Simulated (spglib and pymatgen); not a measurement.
A powder of YIn₂Ni₉ is tetragonal.

Simulated powder pattern, Cu Kα, λ = 1.54184 Å (kinematic, ideal powder, no thermal factors, no anomalous dispersion; the 18 strongest lines at most, above 1 %, up to 2θ = 90°):

```
2θ (°)  I/Imax (%)
------  ----------
15.24           14
30.56           16
34.49           19
36.06           17
37.25           18
39.36          100
43.47           27
43.91           52
44.92           96
45.48           42
46.88           21
48.11           16
49.45           11
49.58           12
68.58           18
70.19           16
73.37           14
84.68           12
```

### Question
Assign Miller indices and find the cell.

### Answer
Centring P, a = b = 8.2225 Å, c = 4.8280 Å, α = β = γ = 90.00°. Lines: 15.24° (110), 30.56° (211), 34.49° (310), 36.06° (221), 37.25° (002), 39.36° (311), 43.47° (202), 43.91° (321), 44.92° (212), 45.48° (410), 46.88° (330), 48.11° (401), 49.45° (411), 49.58° (420), 68.58° (313), 70.19° (512), 73.37° (522), 84.68° (622). The structure behind the pattern has space group P4/mbm (No. 127); the lines alone need not fix it.

Structure: Materials Project mp-672335, relaxed with DFT. Worked out with spglib and pymatgen to 0.01 Å.
